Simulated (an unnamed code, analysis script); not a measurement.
# FeNi (Tetrataenite): energy against the total moment

Wanted: E(M), the field that holds each moment, and the spin susceptibility of FeNi (Tetrataenite).

Main program and level: unnamed code; PBE, PAW set soft_1.

### 1. The structure

Symmetry: P4/mmm, No. 123, tetragonal system. Conventional cell: a = 2.533 Å, b = 2.533 Å, c = 3.582 Å, α = 90.00°, β = 90.00°, γ = 90.00°. Nearest to Fe lie 8 Ni at 2.53 Å and 4 Fe at 2.53 Å. Nearest to Ni lie 8 Fe at 2.53 Å and 4 Ni at 2.53 Å. Farther neighbours are not listed.

The cell of this run holds 2 atoms, 2 of them with a starting moment; values «a cell» refer to the cell of the run in question.

### 2. Two spin channels first

The work starts on two spin channels, which tell the size of the moments.

Input file input.yaml:

```yaml
crystal:
  lattice:
    - [2.533, 0.0, 0.0]
    - [0.0, 2.533, 0.0]
    - [0.0, 0.0, 3.582]
  atoms:
    - { symbol: Fe, position: [0.0, 0.0, 0.0], spin: 2.8 }
    - { symbol: Ni, position: [0.5, 0.5, 0.5], spin: 1.0 }
magnetization:
  spin_polarized: true
kpoints:
  mp_grid: { grid: [13, 13, 9] }
hamiltonian:
  xc: pbe
  pseudopotentials: { kind: paw, paw: { folder: soft_1 } }
scf:
  occupations: { method: fermi_dirac, width: 0.05 }
  max_iter: 120
  convergence: { dr2_threshold: 1.0e-08 }
  lower_state_search: "off"
output:
  write_density: true
  write_potential: true
  elf: true
  volumetric_format: npy
```

On the command line:

```bash
$ dft run input.yaml --threads 2 --pin off --max-ram 5120MiB --backend cpu --events-out ev --progress --plain --runs-dir out
```

Numbers of over 12 decimals in the logs are rounded to 6 here.

What it wrote:

```text
Engine: dft, x86_64-unknown-linux-gnu
Pseudopotentials: kind: paw
Pseudopotential: Fe, paw, valence charge 16, recommended cutoff 420 eV (normal), soft_1/Fe.paw
Pseudopotential: Ni, paw, valence charge 18, recommended cutoff 420 eV (normal), soft_1/Ni.paw
Functional definition: PBE
  parameter kappa = 0.804
  parameter beta = 0.066725
  exchange = pbe_x(kappa = kappa, mu = beta*pi^2/3)
  correlation = pbe_c(beta = beta)
Crystal: 2 atoms, lattice volume = 22.982 Å³
Basis set: ecut = 420 eV, 451 PW (Γ)
Bands: 23, of which v1, the nominal top of the filled ones, is band 17 counted from 1 (16 counted from 0)
Symmetry: 16 space group operations
Space group: P4/mmm (ITA 123), of the structure as read, at distance tolerance 2.8e-5 Å
Magnetic group: BNS 123.339 (UNI 999), of the structure as read, at distance tolerance 2.8e-5 Å
k-points: 140 of 1521
Non-local potential: Fe, projectors of the file, l = 0: 3, l = 1: 2, l = 2: 3, l = 3: 1
Non-local potential: Ni, projectors of the file, l = 0: 3, l = 1: 2, l = 2: 3, l = 3: 1
PAW form: soft (Blöchl's): semilocal exchange-correlation on the pseudo side does not see the compensation charge
PAW one-centre angular grid: Fe, 590 points (default); XC on 64 Gauss nodes
PAW one-centre angular grid: Ni, 590 points (default); XC on 64 Gauss nodes
Initial density: superposition of atomic densities (chi_scale 0.1, normalization cell)
Starting moments: Σ|m| = 3.8 μB on 2 of 2 sites
Initial wavefunctions: pseudopotential atomic-orbital guess
Functional: x = pbe(κ = 0.804, μ = 0.219515), c = pbe(β = 0.066725)
SCF iter   1: F=—  HF=-10320.264549 eV  |F-HF|=—  |Δ(HF+E_count)|=         —  Δρ=7.42e-2 (↑2.81e-2 ↓7.42e-2)  dr2=1.78e0  dr2_m=2.39e-1  M=3.328 μB ∫|m|=3.407 μB  β_m=0.30  ethr=3.10e-3  ⟨swp⟩=5.0  Hψ=23547  notcnv=0
preconditioner: auto → none  [metal: Δε(μ)=0.005 eV  Ē_g=9.161 eV  σ=0.050 eV  W_gap=0.02  n_scr=6 (ndim 8)  ℏωp=32.9 eV  f_vac=0.000  D(μ)=1.91/eV (n_scr^D=20)  sad-step TF]
SCF iter   2: F=—  HF=-10320.350060 eV  |F-HF|=—  |Δ(HF+E_count)|=   8.55e-2  Δρ=6.47e-2 (↑3.69e-2 ↓6.47e-2)  dr2=1.63e0  dr2_m=7.28e-2  M=3.276 μB ∫|m|=3.405 μB  β_m=0.30  ethr=3.10e-3  ⟨swp⟩=2.7  Hψ=11379  notcnv=0  defer=198
SCF iter   3: F=—  HF=-10320.296431 eV  |F-HF|=—  |Δ(HF+E_count)|=   5.36e-2  Δρ=2.78e-2 (↑8.59e-3 ↓2.78e-2)  dr2=1.19e-1  dr2_m=5.80e-2  M=3.282 μB ∫|m|=3.446 μB  β_m=0.30  ethr=3.10e-3  ⟨swp⟩=2.4  Hψ=8454  notcnv=0  defer=197
SCF iter   4: F=—  HF=-10320.311181 eV  |F-HF|=—  |Δ(HF+E_count)|=   1.48e-2  Δρ=1.50e-2 (↑7.14e-3 ↓1.50e-2)  dr2=1.96e-2  dr2_m=2.32e-2  M=3.275 μB ∫|m|=3.466 μB  β_m=0.30  ethr=3.49e-4  ⟨swp⟩=2.0  Hψ=9983  notcnv=0  defer=182
SCF iter   5: F=—  HF=-10320.324004 eV  |F-HF|=—  |Δ(HF+E_count)|=   1.28e-2  Δρ=8.68e-3 (↑8.68e-3 ↓5.98e-3)  dr2=8.84e-3  dr2_m=9.47e-3  M=3.265 μB ∫|m|=3.480 μB  β_m=0.30  ethr=5.77e-5  ⟨swp⟩=2.3  Hψ=10516  notcnv=0  defer=182
SCF iter   6: F=—  HF=-10320.334740 eV  |F-HF|=—  |Δ(HF+E_count)|=   1.07e-2  Δρ=5.95e-3 (↑5.86e-3 ↓5.95e-3)  dr2=2.31e-4  dr2_m=7.21e-3  M=3.264 μB ∫|m|=3.497 μB  β_m=0.30  ethr=2.60e-5  ⟨swp⟩=1.5  Hψ=6869  notcnv=0  defer=182
SCF iter   7: F=—  HF=-10320.341542 eV  |F-HF|=—  |Δ(HF+E_count)|=   6.80e-3  Δρ=5.10e-3 (↑5.10e-3 ↓4.20e-3)  dr2=8.37e-4  dr2_m=4.42e-3  M=3.262 μB ∫|m|=3.509 μB  β_m=0.30  ethr=6.79e-7  ⟨swp⟩=2.0  Hψ=11300  notcnv=0  defer=182
SCF iter   8: F=—  HF=-10320.345250 eV  |F-HF|=—  |Δ(HF+E_count)|=   3.71e-3  Δρ=4.06e-3 (↑3.82e-3 ↓4.06e-3)  dr2=1.65e-5  dr2_m=3.26e-3  M=3.262 μB ∫|m|=3.521 μB  β_m=0.30  ethr=6.79e-7  ⟨swp⟩=2.0  Hψ=9427  notcnv=0  defer=182
Mixer restart at iter 8: flushing history
spin-set hold released at iteration 8 (site moments contracting): the magnetisation degrees of freedom join the quasi-Newton model from the next iteration; the mixer history was flushed
SCF iter   9: F=—  HF=-10320.347504 eV  |F-HF|=—  |Δ(HF+E_count)|=   2.25e-3  Δρ=3.16e-3 (↑3.15e-3 ↓3.16e-3)  dr2=3.02e-5  dr2_m=2.08e-3  M=3.261 μB ∫|m|=3.529 μB  β_m=0.65  ethr=4.84e-8  ⟨swp⟩=2.1  Hψ=11059  notcnv=0  defer=182
SCF iter  10: F=—  HF=-10320.355348 eV  |F-HF|=—  |Δ(HF+E_count)|=   7.84e-3  Δρ=1.31e-2 (↑5.30e-3 ↓1.31e-2)  dr2=6.98e-2  dr2_m=3.51e-3  M=3.269 μB ∫|m|=3.564 μB  β_m=0.27  ethr=4.84e-8  ⟨swp⟩=3.0  Hψ=16124  notcnv=0  defer=182  recentre
SCF iter  11: F=—  HF=-10320.350729 eV  |F-HF|=—  |Δ(HF+E_count)|=   4.62e-3  Δρ=1.41e-3 (↑1.39e-3 ↓1.41e-3)  dr2=3.83e-4  dr2_m=3.05e-4  M=3.261 μB ∫|m|=3.554 μB  β_m=0.43  ethr=4.84e-8  ⟨swp⟩=3.0  Hψ=15693  notcnv=0  defer=182
SCF iter  12: F=—  HF=-10320.350947 eV  |F-HF|=—  |Δ(HF+E_count)|=   2.18e-4  Δρ=5.11e-4 (↑1.05e-4 ↓5.11e-4)  dr2=5.05e-5  dr2_m=1.42e-5  M=3.263 μB ∫|m|=3.566 μB  β_m=0.56  ethr=4.84e-8  ⟨swp⟩=2.1  Hψ=11746  notcnv=0  defer=182
SCF iter  13: F=—  HF=-10320.350952 eV  |F-HF|=—  |Δ(HF+E_count)|=   5.49e-6  Δρ=2.99e-4 (↑1.96e-4 ↓2.99e-4)  dr2=4.42e-5  dr2_m=3.23e-6  M=3.264 μB ∫|m|=3.566 μB  β_m=0.46  ethr=4.84e-8  ⟨swp⟩=2.0  Hψ=9177  notcnv=0  defer=182
SCF iter  14: F=—  HF=-10320.350951 eV  |F-HF|=—  |Δ(HF+E_count)|=   1.24e-6  Δρ=1.71e-4 (↑2.66e-5 ↓1.71e-4)  dr2=6.35e-6  dr2_m=1.23e-6  M=3.264 μB ∫|m|=3.567 μB  β_m=0.56  ethr=4.84e-8  ⟨swp⟩=2.1  Hψ=8755  notcnv=0  defer=182
SCF iter  15: F=—  HF=-10320.350944 eV  |F-HF|=—  |Δ(HF+E_count)|=   6.89e-6  Δρ=1.32e-5 (↑1.32e-5 ↓8.46e-6)  dr2=7.47e-8  dr2_m=5.48e-9  M=3.264 μB ∫|m|=3.567 μB  β_m=0.68  ethr=1.87e-8  ⟨swp⟩=1.0  Hψ=6293  notcnv=0  defer=182
iter 16 met the thresholds in force, and the SCF goes on: an eigenvalue changes by 0.21 meV, over its tolerance of 0.16 meV (output.eigenvalues, Limitations)
SCF iter  16: F=-10320.350944 eV  HF=-10320.350944 eV  |F-HF|=6.00e-10  |Δ(HF+E_count)|=   4.39e-9  Δρ=3.08e-6 (↑3.08e-6 ↓1.52e-6)  dr2=1.52e-9  dr2_m=8.84e-10  M=3.264 μB ∫|m|=3.567 μB  β_m=0.76  ethr=2.94e-11  ⟨swp⟩=4.4  Hψ=20292  notcnv=0
SCF iter  17: F=-10320.350944 eV  HF=-10320.350944 eV  |F-HF|=5.46e-10  |Δ(HF+E_count)|=  7.29e-10  Δρ=1.85e-6 (↑4.66e-7 ↓1.85e-6)  dr2=7.39e-10  dr2_m=2.29e-10  M=3.264 μB ∫|m|=3.567 μB  ethr=4.46e-12  ⟨swp⟩=1.1  Hψ=16859  notcnv=0
SCF 1 converged in 17 iterations: F = -10320.350944 eV  dr2 = 7.39e-10
  greatest PAW one-centre occupation: 1.001 electrons in one spin orbital (limit 2), on the Fe atom at site 0 (counted from 0), in its partial waves of l = 1
SCF converged after 17 iterations
an eigenvalue changed by more than its tolerance at an iteration that met the thresholds in force, so the SCF went on 1 time: the last check found none over its tolerance
Magnetization: 3.2644 μB (18.6322 up, 15.3678 down)
Absolute magnetization: 3.5698 μB (∫|ρ↑−ρ↓|, with the PAW one-centre terms)
Spin contamination: 0.0865 ħ² per cell (⟨S²⟩ above its minimum at these occupations)
Per-site moments (μB) at R_I (Å): [(2.676890, 1.044833), (0.679843, 1.044833)]
Free energy (F): -10320.350944 eV
Harris-Foulkes:  -10320.350944 eV  (|F-HF|=5.46e-10)
Internal energy: -10320.340121 eV  (E = F + TS)
E sigma→0 (E₀):  -10320.345533 eV
Entropy (-TS):   -0.010823 eV (-5.411 meV/atom)
Fermi energy:    17.636615 eV
--- Per-component energies (eV) ---
  E_band       = -523.848416
  E_kinetic    = 667.960648
  E_local      = -4973.834754  (includes V_loc(G=0)·N_el)
  E_nonlocal   = 172.242350
  E_hartree    = 2409.779387
  E_xc         = -223.052140
  E_vxc        = -287.124686  (∫ρ·V_xc dr)
  E_paw        = -3037.969210  (= ΣΔE_a)
  E_vpaw       = -922.651663  (= ΣTr[D̂ρ^β])
  E_aug_tail   = -0.000218  (compensation charges beyond the density's cutoff)
  E_ewald      = -5335.466184
  E_smearing   = -0.010823  (= −TS)
  E_closure    = 0.000000  (closes the sum)
  Σ components = -10320.350944   (vs F -10320.350944, Δ=0.00e0)
--- Band table (eV; the first three rows and the last of 280) ---
  k-point 0 ↑: bands = [... 13 lower, 15.1241, 16.0681, 16.1884, 16.9463, 17.1688, 17.1688, 19.9361, 26.6666, ... 2 higher]
  k-point 1 ↑: bands = [... 13 lower, 15.1455, 16.0136, 16.2097, 16.9236, 17.0841, 17.0841, 19.1663, 27.6859, ... 2 higher]
  k-point 2 ↑: bands = [... 13 lower, 15.2846, 15.8623, 16.2709, 16.8517, 16.8517, 16.8588, 17.6652, 29.9548, ... 2 higher]
  k-point 139 ↓: bands = [... 13 lower, 16.2114, 16.9970, 18.0142, 18.8963, 19.9397, 24.3638, 25.1117, 25.7124, ... 2 higher]
```

Elapsed: 26 s, on 2 threads of Intel Xeon at 2.50GHz (Skylake/Cascade Lake), shared host; peak memory 0.4 GiB.

Spin moment in the atom's sphere by atom:

```csv
atom,spin moment in the atom's sphere (μB)
Fe1,2.68
Ni2,0.68
```

Tables count atoms from 1; parts of the log count from 0.

The run ends ferromagnetic, with a net moment of 3.26 μB a cell. Only this order was typed.

Spin density in the ac plane at fractional y = 0.000, with atoms of Fe within 0.2 Å of it.

Values in e/Å³, 18 rows by 13 columns:
```
4.8 3.8 1.9 0.6 0.2 0.0 0.0 0.0 0.0 0.2 0.6 1.9 3.8
2.6 2.1 1.0 0.3 0.1 0.0 0.0 0.0 0.0 0.1 0.3 1.0 2.1
1.0 0.8 0.4 0.2 0.1 0.0 0.0 0.0 0.0 0.1 0.2 0.4 0.8
0.3 0.2 0.1 0.1 0.0 0.0 0.0 0.0 0.0 0.0 0.1 0.1 0.2
0.1 0.1 0.1 0.0 0.0 0.0 0.0 0.0 0.0 0.0 0.0 0.1 0.1
0.0 0.0 0.0 0.0 0.0 0.0 0.0 0.0 0.0 0.0 0.0 0.0 0.0
0.0 0.0 0.0 0.0 0.0 0.0 0.0 0.0 0.0 0.0 0.0 0.0 0.0
0.0 0.0 0.0 0.0 0.0 0.0 0.0 0.0 0.0 0.0 0.0 0.0 0.0
0.0 0.0 0.0 0.0 0.0 0.0 0.0 0.0 0.0 0.0 0.0 0.0 0.0
0.0 0.0 0.0 0.0 0.0 0.0 0.0 0.0 0.0 0.0 0.0 0.0 0.0
0.0 0.0 0.0 0.0 0.0 0.0 0.0 0.0 0.0 0.0 0.0 0.0 0.0
0.0 0.0 0.0 0.0 0.0 0.0 0.0 0.0 0.0 0.0 0.0 0.0 0.0
0.1 0.1 0.1 0.0 0.0 0.0 0.0 0.0 0.0 0.0 0.0 0.1 0.1
0.3 0.2 0.1 0.1 0.0 0.0 0.0 0.0 0.0 0.0 0.1 0.1 0.2
1.0 0.8 0.4 0.2 0.1 0.0 0.0 0.0 0.0 0.1 0.2 0.4 0.8
2.6 2.1 1.0 0.3 0.1 0.0 0.0 0.0 0.0 0.1 0.3 1.0 2.1
4.8 3.8 1.9 0.6 0.2 0.0 0.0 0.0 0.0 0.2 0.6 1.9 3.8
5.9 4.7 2.4 0.7 0.2 0.1 0.0 0.0 0.1 0.2 0.7 2.4 4.7
```
Columns run along a (2.5 Å), rows up along c (3.6 Å). Atoms in or near the plane, at fractional coordinates: Fe at (0.00, 0.00).

Valence density in the ac plane at fractional y = 0.000, with atoms of Fe within 0.2 Å of it. It is the smooth field of the valence electrons, not physical close to the nuclei.

Ten steps, logarithmic in the rise over the least value, from '_' (0 e/Å³) to '@' (32 e/Å³):
```
@@@@##++::..____..::++##@@
%%##**--....____....--**##
++++--::..________..::--++
::::....____________....::
....____________________..
__________________________
__________________________
__________________________
__________________________
__________________________
__________________________
__________________________
....____________________..
::::....____________....::
++++--::..________..::--++
%%##**--....____....--**##
@@@@##++::..____..::++##@@
@@@@%%++::..____..::++%%@@
```
Columns run along a (2.5 Å), rows up along c (3.6 Å). Atoms in or near the plane, at fractional coordinates: Fe at (0.00, 0.00).

ELF in the ac plane at fractional y = 0.000, with atoms of Fe within 0.2 Å of it. It is the smooth field of the valence electrons, not physical close to the nuclei.

Ten even steps from '_' (0.13) to '@' (0.93):
```
@@%%++--..__....__..--++%%
**++--::..__....__..::--++
--::....__..::::..__....::
..________::::::::________
________..::----::..______
____....::::::::::::....__
......::::::::::::::::....
......::::........::::....
..........................
......::::........::::....
......::::::::::::::::....
____....::::::::::::....__
________..::----::..______
..________::::::::________
--::....__..::::..__....::
**++--::..__....__..::--++
@@%%++--..__....__..--++%%
@@@@**--..__....__..--**@@
```
Columns run along a (2.5 Å), rows up along c (3.6 Å). Atoms in or near the plane, at fractional coordinates: Fe at (0.00, 0.00).

### 3. Mesh refined

Levels at the Fermi energy are partly filled, so moments and energy differences can hang on the k-mesh, and the state is solved again on a denser one.

input.yaml, the sections that differ from step 2:

```yaml
crystal:
  lattice:
    - [2.533, 0.0, 0.0]
    - [0.0, 2.533, 0.0]
    - [0.0, 0.0, 3.582]
  atoms:
    - { symbol: Fe, position: [0.0, 0.0, 0.0], spin: 2.68 }
    - { symbol: Ni, position: [0.5, 0.5, 0.5], spin: 0.68 }
kpoints:
  mp_grid: { grid: [15, 15, 11] }
basis:
  ecutwfc: 420.0
checkpoint:
  read: start
  write: ck
  compress: false
  write_wavefunctions: false
  write_every: 100000
# magnetization, hamiltonian, scf: as in step 2
# output: removed
```

What it wrote:

```text
[...]
SCF converged after 10 iterations
Magnetization: 3.2849 μB (18.6425 up, 15.3575 down)
Absolute magnetization: 3.5887 μB (∫|ρ↑−ρ↓|, with the PAW one-centre terms)
[...]
Per-site moments (μB) at R_I (Å): [(2.689608, 1.044833), (0.686701, 1.044833)]
Free energy (F): -10320.351257 eV
[...]
Internal energy: -10320.342301 eV  (E = F + TS)
E sigma→0 (E₀):  -10320.346779 eV
Entropy (-TS):   -0.008956 eV (-4.478 meV/atom)
Fermi energy:    17.646696 eV
[...]
```

Run time: 21 s. Hardware: 2 threads; peak memory 0.44 GiB; 25 s of CPU time.

Spin moment in the atom's sphere by atom:

```csv
atom,spin moment in the atom's sphere (μB)
Fe1,2.69
Ni2,0.69
```

The run ends ferromagnetic, with a net moment of 3.29 μB a cell, against 3.26 μB on the first mesh.

### 4. The non-magnetic reference

The state without spin is the zero of E(M).

input.yaml, the sections that differ from step 3:

```yaml
crystal:
  lattice:
    - [2.533, 0.0, 0.0]
    - [0.0, 2.533, 0.0]
    - [0.0, 0.0, 3.582]
  atoms:
    - { symbol: Fe, position: [0.0, 0.0, 0.0] }
    - { symbol: Ni, position: [0.5, 0.5, 0.5] }
scf:
  occupations: { method: fermi_dirac, width: 0.05 }
  max_iter: 120
  convergence: { dr2_threshold: 1.0e-08 }
# kpoints, hamiltonian, basis: as in step 3
# magnetization: removed
# checkpoint: removed
```

On the command line:

```bash
$ dft run input.yaml --threads 1 --pin off --max-ram 2560MiB --backend cpu --events-out ev --progress --plain --runs-dir out
```

What it wrote:

```text
[...]
Crystal: 2 atoms, lattice volume = 22.982 Å³
Basis set: ecut = 420 eV, 451 PW (Γ)
Bands: 21, of which v1, the nominal top of the filled ones, is band 17 counted from 1 (16 counted from 0)
Symmetry: 16 space group operations
[...]
k-points: 216 of 2475
[...]
SCF iter   1: F=—  HF=-10319.803419 eV  |F-HF|=—  |Δ(HF+E_count)|=         —  Δρ=4.86e-2  dr2=3.03e-1  ethr=3.10e-3  ⟨swp⟩=3.9  Hψ=16585  notcnv=0
[...]
SCF iter   8: F=-10319.694251 eV  HF=-10319.694251 eV  |F-HF|=4.37e-11  |Δ(HF+E_count)|=   6.99e-9  Δρ=3.99e-6  dr2=1.56e-9  ethr=2.94e-11  ⟨swp⟩=2.2  Hψ=13227  notcnv=0
SCF 1 converged in 8 iterations: F = -10319.694251 eV  dr2 = 1.56e-9
[...]
SCF converged after 8 iterations
Free energy (F): -10319.694251 eV
[...]
Internal energy: -10319.648904 eV  (E = F + TS)
E sigma→0 (E₀):  -10319.671577 eV
Entropy (-TS):   -0.045347 eV (-22.674 meV/atom)
Fermi energy:    17.447245 eV
[...]
```

The job ended after 11 s (1 thread; peak memory 0.38 GiB).

The free collinear run lies 657 meV below it.

### 5. Without spin, levels printed

input.yaml: that of step 4 with these lines changed.

```diff
@@ -19 +19,3 @@
   ecutwfc: 420.0
+output:
+  eigenvalues: true
```

What it wrote:

```text
[...]
Crystal: 2 atoms, lattice volume = 22.982 Å³
Basis set: ecut = 420 eV, 451 PW (Γ)
Bands: 21, of which v1, the nominal top of the filled ones, is band 17 counted from 1 (16 counted from 0)
Symmetry: 16 space group operations
[...]
k-points: 216 of 2475
[...]
Fermi energy:    17.447245 eV
[...]
--- Band table (eV; the first three rows and the last of 216) ---
  k-point 0: bands = [... 13 lower, 15.7687, 16.6319, 16.8847, 17.9802, 18.0119, 18.0119, 19.9583, 27.0678]
  k-point 1: bands = [... 13 lower, 15.7262, 16.6401, 16.8385, 17.9548, 17.9548, 17.9708, 19.4781, 27.7307]
  k-point 2: bands = [... 13 lower, 15.7242, 16.6630, 16.6966, 17.7964, 17.7964, 17.9452, 18.4414, 29.3377]
  k-point 215: bands = [... 13 lower, 15.2618, 16.3104, 17.2864, 17.3596, 18.5131, 24.1939, 24.8353, 25.3620]
[key lines of the parts left out:]
SCF converged after 8 iterations
Free energy (F): -10319.694251 eV
```

Wall time 12 s (1 thread); peak memory 0.38 GiB.

### 6. Total moment fixed at 0.474 μB

Two Fermi levels, one a spin, hold the total moment exactly, which reaches states that a free run would leave.

input.yaml, the sections that differ from step 5:

```yaml
crystal:
  lattice:
    - [2.533, 0.0, 0.0]
    - [0.0, 2.533, 0.0]
    - [0.0, 0.0, 3.582]
  atoms:
    - { symbol: Fe, position: [0.0, 0.0, 0.0], spin: 0.3493 }
    - { symbol: Ni, position: [0.5, 0.5, 0.5], spin: 0.1247 }
magnetization:
  spin_polarized: true
  initial_magnetization: 0.474
  spin_locking: { lock_magnetization: hard }
scf:
  occupations: { method: fermi_dirac, width: 0.05 }
  max_iter: 120
  convergence: { dr2_threshold: 1.0e-08 }
  lower_state_search: "off"
# kpoints, hamiltonian, basis: as in step 5
# output: removed
```

What it wrote:

```text
[...]
Crystal: 2 atoms, lattice volume = 22.982 Å³
Basis set: ecut = 420 eV, 451 PW (Γ)
Bands: 22, of which v1, the nominal top of the filled ones, is band 17 counted from 1 (16 counted from 0)
Symmetry: 16 space group operations
[...]
k-points: 216 of 2475
[...]
Starting moments: Σ|m| = 0.474 μB on 2 of 2 sites
[...]
SCF iter   1: F=—  HF=-10319.938546 eV  |F-HF|=—  |Δ(HF+E_count)|=         —  Δρ=7.04e-2 (↑5.18e-2 ↓7.04e-2)  dr2=3.13e0  dr2_m=2.13e-2  M=0.474 μB ∫|m|=0.487 μB  β_m=0.30  ethr=3.10e-3  ⟨swp⟩=4.3  Hψ=34557  notcnv=0
[...]
SCF iter  25: F=-10319.748817 eV  HF=-10319.748817 eV  |F-HF|=2.18e-10  |Δ(HF+E_count)|=   1.09e-9  Δρ=9.33e-7 (↑9.33e-7 ↓6.57e-7)  dr2=2.65e-10  dr2_m=4.23e-11  M=0.474 μB ∫|m|=1.278 μB  ethr=2.94e-11  ⟨swp⟩=1.1  Hψ=23536  notcnv=0
SCF 1 converged in 25 iterations: F = -10319.748817 eV  dr2 = 2.65e-10
[...]
SCF converged after 25 iterations
Stability checked in part: among states of this total moment the steps that led to this state did not find it unstable. No probe was made; neither looks for a lower state of another moment (fixed_total_moment; see scf.lower_state_search)
Magnetization: 0.4740 μB (17.2370 up, 16.7630 down)
Absolute magnetization: 1.2783 μB (∫|ρ↑−ρ↓|, with the PAW one-centre terms)
[...]
Per-site moments (μB) at R_I (Å): [(0.863639, 1.044833), (-0.379169, 1.044833)]
Free energy (F): -10319.748817 eV
[...]
Internal energy: -10319.709763 eV  (E = F + TS)
E sigma→0 (E₀):  -10319.729290 eV
Entropy (-TS):   -0.039054 eV (-19.527 meV/atom)
Fermi energy:    17.509135 (↑ 17.362678, ↓ 17.655591) eV
[...]
```

Elapsed: 49 s, on 1 thread; peak memory 0.43 GiB.

The energy is -54.6 meV from the state without spin, and the largest site carries 0.864 μB, while atom no. 2 (Ni) stands against the total with -0.38 μB.

(Part 1 of 2 ends here.)

[Logs and program files are shortened in this print: banners, set-up blocks, solver, clock and traceback lines can be left out without a mark of their own.]

[Logs are printed without paths, hosts, clocks, repeated set-up lines and the standing remarks that a program may print on its own settings, such as how far it seeks lower states.]

[Hosts, paths, dates, database ids (printed as entryN), source tags and the programs' standing remarks are cut or masked in the printed files.]
